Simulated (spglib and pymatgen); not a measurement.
# TbIn₂Pd in I4mm

Space group I4mm (No. 107); a = b = 13.8073 Å, c = 9.1588 Å, α = β = γ = 90.00°

```csv
atom,site,symmetry,x,y,z
Tb,2a,4mm,0.0000,0.0000,0.5273
Tb,2a,4mm,0.0000,0.0000,0.9983
Tb,8d,.m.,0.2204,0.5000,0.1001
Tb,8c,..m,0.2020,0.2020,0.1134
In,16e,1,0.1491,0.3581,0.3633
In,8d,.m.,0.0000,0.1628,0.2708
In,8c,..m,0.3685,0.3685,0.2662
In,8d,.m.,0.0000,0.3830,0.1242
Pd,8d,.m.,0.0000,0.2150,0.9628
Pd,8c,..m,0.1607,0.1607,0.4560
Pd,4b,2mm.,0.0000,0.5000,0.3728
```

**Question.** Decompose the zone-centre vibrations into irreducible representations and say which are IR or Raman active.

**Answer.** Point group 4mm, 40 atoms in the primitive cell, 120 modes. Γ = 20A1 + 10A2 + 15B1 + 13B2 + 31E. Acoustic: A1 + E. IR active: 19A1 + 30E. Raman active: 19A1 + 15B1 + 13B2 + 30E. Silent: 10A2. (Labels as in phonopy's character tables, standard setting.)

Structure: Materials Project mp-1208470, relaxed with DFT. By spglib and pymatgen, symprec 0.01 Å.
